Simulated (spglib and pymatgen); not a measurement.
Space group Fddd, origin choice 1 (No. 70); a = 11.372 Å, b = 12.625 Å, c = 15.661 Å, α = 90.00°, β = 90.00°, γ = 90.00°

```csv
atom,site,symmetry,x,y,z
K,16e,2..,0.2799,0.0000,0.0000
Mo,16f,.2.,0.0000,0.2208,0.0000
P,16g,..2,0.0000,0.0000,0.1349
O,32h,1,0.0473,0.1919,0.5782
O,32h,1,0.0911,0.0552,0.1959
O,32h,1,0.3102,0.1638,0.1681
```

### Question
Decompose the zone-centre vibrations into irreducible representations and say which are IR or Raman active.

### Answer
Point group mmm, 36 atoms in the primitive cell, 108 modes. Γ = 12Ag + 14B1g + 14B2g + 14B3g + 12Au + 14B1u + 14B2u + 14B3u. Acoustic: B1u + B2u + B3u. IR active: 13B1u + 13B2u + 13B3u. Raman active: 12Ag + 14B1g + 14B2g + 14B3g. Silent: 12Au. (Labels as in phonopy's character tables, standard setting.)

Structure: Materials Project mp-17138, relaxed with DFT. Analysis: spglib and pymatgen, 0.01 Å.
